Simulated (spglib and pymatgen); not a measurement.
## MgPd3: a form to analyse

Space group I4/mmm (No. 139); a = b = 3.9762 Å, c = 7.7363 Å, α = β = γ = 90.00°

| atom | site | symmetry | x | y | z |
|---|---|---|---|---|---|
| Mg | 2a | 4/mmm | 0.0000 | 0.0000 | 0.0000 |
| Pd | 2b | 4/mmm | 0.0000 | 0.0000 | 0.5000 |
| Pd | 4d | -4m2 | 0.0000 | 0.5000 | 0.2500 |

Compute the powder pattern for Co Kα radiation (λ = 1.79026 Å).

Simulated powder pattern, Co Kα, λ = 1.79026 Å (kinematic, ideal powder, no thermal factors, no anomalous dispersion; the 30 strongest lines at most, above 1 %, up to 2θ = 90°):

```
2θ (°)  d (Å)  I/Imax (%)    hkl
------  -----  ----------  -----
26.76   3.868         6.1  (002)
29.32   3.536          20  (101)
37.13   2.812         5.3  (110)
46.36   2.274         100  (112)
48.88   2.164         4.8  (103)
53.52   1.988          32  (200)
55.14   1.934          15  (004)
60.83   1.768         2.4  (202)
62.20   1.733         4.5  (211)
68.35   1.593         1.7  (114)
75.39   1.464         2.6  (213)
76.75   1.442         1.2  (105)
79.10   1.406          10  (220)
80.44   1.386          20  (204)
```

Coordinates from mp-1185927 of the Materials Project (computed, not measured). Worked out with spglib and pymatgen to 0.01 Å.
